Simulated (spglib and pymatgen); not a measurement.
Input:

```
SmCo5P3
1.0
   11.71261     0.00000     0.00000
    0.00000     3.67441     0.00000
    0.00000     0.00000    10.26545
Sm Co P
4 20 12
Cartesian
  8.20820   0.91860   5.98065
  3.50441   2.75581   4.28480
  9.36072   2.75581   0.84793
  2.35189   0.91860   9.41752
 11.57440   0.91860   7.28334
  0.13821   2.75581   2.98211
  5.99451   2.75581   2.15061
  5.71810   0.91860   8.11484
  5.72395   0.91860   4.15135
  5.98866   2.75581   6.11410
  0.13235   2.75581   9.28407
 11.58026   0.91860   0.98138
  2.04736   0.91860   2.26866
  9.66525   2.75581   7.99679
  3.80894   2.75581   7.40139
  7.90367   0.91860   2.86406
  8.16837   0.91860   9.06234
  3.54424   2.75581   1.20311
  9.40054   2.75581   3.92961
  2.31207   0.91860   6.33584
 10.93724   0.91860   4.80115
  0.77537   2.75581   5.46430
  6.63168   2.75581   9.93388
  5.08093   0.91860   0.33157
  1.31415   0.91860   4.30533
 10.39846   2.75581   5.96012
  4.54215   2.75581   9.43805
  7.17046   0.91860   0.82740
 10.15132   0.91860   2.81684
  1.56129   2.75581   7.44861
  7.41760   2.75581   7.94956
  4.29501   0.91860   2.31589
  4.61008   0.91860   6.20136
  7.10253   2.75581   4.06409
  1.24622   2.75581   1.06863
 10.46639   0.91860   9.19682
```

**Question.** What is the symmetry of this crystal? Give space group, standard cell and sites.

**Answer.** Orthorhombic, point group mmm, Pearson symbol oP36; the primitive cell holds 36 atoms. Sites, in one of the equivalent choices of origin:

Space group Pnma (No. 62); a = 11.713 Å, b = 3.674 Å, c = 10.265 Å, α = β = γ = 90.00°

```tsv
atom	site	symmetry	x	y	z
Sm	4c	.m.	0.2008	0.2500	0.9174
Co	4c	.m.	0.0118	0.7500	0.2905
Co	4c	.m.	0.4887	0.2500	0.4044
Co	4c	.m.	0.1748	0.2500	0.2210
Co	4c	.m.	0.1974	0.2500	0.6172
Co	4c	.m.	0.4338	0.2500	0.0323
P	4c	.m.	0.1122	0.2500	0.4194
P	4c	.m.	0.3667	0.2500	0.2256
P	4c	.m.	0.1064	0.7500	0.1041
```

Structure: Materials Project mp-1201674, relaxed with DFT. Analysis: spglib and pymatgen, 0.01 Å.
